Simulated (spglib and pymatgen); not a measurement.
A powder of BiPbBrO$_{2}$ is tetragonal.

Simulated powder pattern, Cu Kα, λ = 1.54184 Å (kinematic, ideal powder, no thermal factors, no anomalous dispersion; the 18 strongest lines at most, above 1 %, up to 2θ = 90°):

```
2θ (°)  I/Imax (%)
------  ----------
13.42          8.1
23.18           17
30.16          100
31.55           40
41.05          8.7
42.02           10
45.23           20
52.68           22
53.74          6.3
55.32           37
62.71           10
65.88          6.4
68.10          7.6
74.14          8.1
74.88          7.4
80.63          5.4
85.57          8.5
89.14           10
```

Index the lines and give the lattice centring and cell parameters.

Centring I, a = 4.010 Å, b = 4.010 Å, c = 13.193 Å, α = 90.00°, β = 90.00°, γ = 90.00°. Lines: 13.42° (002), 23.18° (101), 30.16° (103), 31.55° (110), 41.05° (006), 42.02° (114), 45.23° (200), 52.68° (116), 53.74° (107), 55.32° (213), 62.71° (206), 65.88° (220), 68.10° (109), 74.14° (303), 74.88° (310), 80.63° (226), 85.57° (219), 89.14° (316). The structure behind the pattern has space group I4mm (No. 107); the lines alone need not fix it.

The structure is the DFT-relaxed one (GGA, GGA+U or r2SCAN) of Materials Project entry mp-1227444. Worked out with spglib and pymatgen to 0.01 Å.
